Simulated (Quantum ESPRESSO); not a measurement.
Input and output of a self-consistent single point for ZnSe (R3m, 2 atoms in the cell) (Quantum ESPRESSO).

Computed with LDA (PZ), GBRV 1.5 ultrasoft (LDA) pseudopotentials (plane waves; Quantum ESPRESSO).

```yaml
crystal:
  lattice:
    - [0.00000, 2.82083, 2.82083]
    - [2.82083, 0.00000, 2.82083]
    - [2.82083, 2.82083, 0.00000]
  atoms:
    - { symbol: Zn, position: [0.00512, 0.00512, 0.00512] }
    - { symbol: Se, position: [0.25000, 0.25000, 0.25000] }
```

Reference input (self-consistent single point, DFT, LDA (PZ), plane waves, GBRV 1.5 ultrasoft (LDA) pseudopotentials): ecutwfc = 50 Ry; ecutrho = 250 Ry; occupations = smearing; smearing = fermi-dirac; degauss = 0.000734986 Ry; potentials = {Zn: zn_lda_v1.uspp.F.UPF, Se: se_lda_v1.uspp.F.UPF}; K_POINTS = automatic 6 6 6 0 0 0; conv_thr = 1e-10 Ry. This run's input differs from it in these lines:

```diff
@@ -31,3 +31,3 @@
 K_POINTS {automatic}
-6 6 6  0 0 0
+7 7 7  0 0 0
```

Output (repeated stretches shortened):

```
     Self-consistent Calculation

     iteration #  1     ecut=    50.00 Ry     beta= 0.70

     Threshold (ethr) on eigenvalues was too large:
     Diagonalizing with lowered threshold

     total energy              =    -504.49561461 Ry
     estimated scf accuracy    <       0.07036655 Ry

     iteration #  2     ecut=    50.00 Ry     beta= 0.70

     total energy              =    -504.50939879 Ry
     estimated scf accuracy    <       0.07194649 Ry

     iteration #  3     ecut=    50.00 Ry     beta= 0.70

     total energy              =    -504.52533043 Ry
     estimated scf accuracy    <       0.00154254 Ry

   [... 3 blocks of this kind left out ...]

     iteration #  7     ecut=    50.00 Ry     beta= 0.70

     total energy              =    -504.52565016 Ry
     estimated scf accuracy    <          4.2E-09 Ry

     iteration #  8     ecut=    50.00 Ry     beta= 0.70
     End of self-consistent calculation

     the Fermi energy is     6.8708 ev

!    total energy              =    -504.52565016 Ry
     estimated scf accuracy    <          5.0E-11 Ry
     smearing contrib. (-TS)   =       0.00000000 Ry
     internal energy E=F+TS    =    -504.52565016 Ry

     convergence has been achieved in   8 iterations

     Forces acting on atoms (cartesian axes, Ry/au):

     atom    1 type  1   force =    -0.00686039   -0.00686039   -0.00686039
     atom    2 type  2   force =     0.00686039    0.00686039    0.00686039

     Total force =     0.016804     Total SCF correction =     0.000005

          total   stress  (Ry/bohr**3)                   (kbar)     P=      -26.67
  -0.00018127   0.00003889   0.00003889          -26.67        5.72        5.72
   0.00003889  -0.00018127   0.00003889            5.72      -26.67        5.72
   0.00003889   0.00003889  -0.00018127            5.72        5.72      -26.67

   JOB DONE.
```

The run converged in 8 iterations. Against the reference run the free energy falls by 2.3 meV/atom, the pressure moves little (-2.64 to -2.67 GPa), the largest force stays at 0.306 eV/Å and the gap on the mesh moves little (1.045 to 1.046 eV).

The starting cell has typed, rounded lattice constants, without a prior relaxation at this level. Its lattice was rescaled by up to half a per cent. One atom was moved a little off its site on purpose.

Cost on one core of a shared machine: roughly 30 s.
